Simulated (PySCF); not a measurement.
Gas-phase reaction: 2 TaCl5 + NH + NH3 → 2 TaCl4NH2 + Cl2

Computed with PySCF and rigid-rotor harmonic-oscillator thermochemistry at 1 bar. † marks an energy on the PBE0/def2-TZVP geometry and frequencies; other levels use their own. MP2 and CCSD(T) freeze the core. Open shells (unrestricted): NH (multiplicity 3); the rest are closed-shell singlets. Ta: scalar-relativistic def2 core potential, no spin-orbit coupling. TaCl4NH2: computed as isolated molecules; such fragments, hydroxides, amides, oligomers or adducts are transient or little studied in the gas. MP2 isn't extrapolated to the basis-set limit; its ΔH°(298 K) is -154.2 kJ in def2-SVP and -182.3 kJ in def2-TZVPP. CCSD(T) isn't extrapolated to the basis-set limit. The harmonic model lacks anharmonicity and excited electronic states, which grow with temperature; levels with a mode under 35 cm⁻¹ are left out. Soft modes under 120 cm⁻¹ make the harmonic entropy rough for TaCl5, TaCl4NH2.

```json
[
 {"level": "BLYP/def2-TZVP†", "ΔE electronic, kJ": "-197", "ΔH°(298 K), kJ": "-182", "ΔS°(298 K), J/K": "-140", "ΔG°(1800 K), kJ": "58"},
 {"level": "CCSD(T)/def2-SVP†", "ΔE electronic, kJ": "-163", "ΔH°(298 K), kJ": "-148", "ΔS°(298 K), J/K": "-140", "ΔG°(1800 K), kJ": "93"},
 {"level": "MP2/def2-SVP†", "ΔE electronic, kJ": "-169", "ΔH°(298 K), kJ": "-154", "ΔS°(298 K), J/K": "-140", "ΔG°(1800 K), kJ": "86"},
 {"level": "PBE/def2-SVP", "ΔE electronic, kJ": "-210", "ΔH°(298 K), kJ": "-196", "ΔS°(298 K), J/K": "-136", "ΔG°(1800 K), kJ": "32"},
 {"level": "PBE/def2-TZVP†", "ΔE electronic, kJ": "-214", "ΔH°(298 K), kJ": "-200", "ΔS°(298 K), J/K": "-140", "ΔG°(1800 K), kJ": "41"},
 {"level": "PBE0/def2-QZVP†", "ΔE electronic, kJ": "-195", "ΔH°(298 K), kJ": "-180", "ΔS°(298 K), J/K": "-140", "ΔG°(1800 K), kJ": "60"},
 {"level": "PBE0/def2-TZVP", "ΔE electronic, kJ": "-195", "ΔH°(298 K), kJ": "-180", "ΔS°(298 K), J/K": "-140", "ΔG°(1800 K), kJ": "60"},
 {"level": "LDA/def2-TZVP†", "ΔE electronic, kJ": "-303", "ΔH°(298 K), kJ": "-288", "ΔS°(298 K), J/K": "-140", "ΔG°(1800 K), kJ": "-47"},
 {"level": "ωB97M-V/def2-TZVP†", "ΔE electronic, kJ": "-213", "ΔH°(298 K), kJ": "-198", "ΔS°(298 K), J/K": "-140", "ΔG°(1800 K), kJ": "42"}
]
```
ΔH° is lowest at LDA/def2-TZVP† and highest at CCSD(T)/def2-SVP†. No reference value is set beside these.
